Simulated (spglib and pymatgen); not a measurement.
LiMn(CO₃)₂ in R-3

Space group R-3, hexagonal axes (No. 148); a = 4.7242 Å, b = 4.7242 Å, c = 15.4324 Å, α = 90.00°, β = 90.00°, γ = 120.00°

| atom | site | symmetry | x | y | z |
|---|---|---|---|---|---|
| Li | 3a | -3. | 0.0000 | 0.0000 | 0.0000 |
| Mn | 3b | -3. | 0.0000 | 0.0000 | 0.5000 |
| C | 6c | 3. | 0.0000 | 0.0000 | 0.2454 |
| O | 18f | 1 | 0.0080 | 0.2777 | 0.2460 |

**Question.** List all atoms of the conventional cell.

**Answer.** 30 atoms, in fractional coordinates:

| atom | x | y | z |
|---|---|---|---|
| Li | 0.0000 | 0.0000 | 0.0000 |
| Li | 0.3333 | 0.6667 | 0.6667 |
| Li | 0.6667 | 0.3333 | 0.3333 |
| Mn | 0.0000 | 0.0000 | 0.5000 |
| Mn | 0.3333 | 0.6667 | 0.1667 |
| Mn | 0.6667 | 0.3333 | 0.8333 |
| C | 0.0000 | 0.0000 | 0.2454 |
| C | 0.0000 | 0.0000 | 0.7546 |
| C | 0.3333 | 0.6667 | 0.4213 |
| C | 0.3333 | 0.6667 | 0.9121 |
| C | 0.6667 | 0.3333 | 0.0879 |
| C | 0.6667 | 0.3333 | 0.5787 |
| O | 0.0080 | 0.2777 | 0.2460 |
| O | 0.0556 | 0.3970 | 0.9127 |
| O | 0.0636 | 0.6747 | 0.4207 |
| O | 0.2697 | 0.9920 | 0.2460 |
| O | 0.2777 | 0.2697 | 0.7540 |
| O | 0.3253 | 0.3890 | 0.4207 |
| O | 0.3413 | 0.9444 | 0.9127 |
| O | 0.3890 | 0.0636 | 0.5793 |
| O | 0.3970 | 0.3413 | 0.0873 |
| O | 0.6030 | 0.6587 | 0.9127 |
| O | 0.6110 | 0.9364 | 0.4207 |
| O | 0.6587 | 0.0556 | 0.0873 |
| O | 0.6747 | 0.6110 | 0.5793 |
| O | 0.7223 | 0.7303 | 0.2460 |
| O | 0.7303 | 0.0080 | 0.7540 |
| O | 0.9364 | 0.3253 | 0.5793 |
| O | 0.9444 | 0.6030 | 0.0873 |
| O | 0.9920 | 0.7223 | 0.7540 |

Coordinates from mp-769558 of the Materials Project (computed, not measured). By spglib and pymatgen, symprec 0.01 Å.
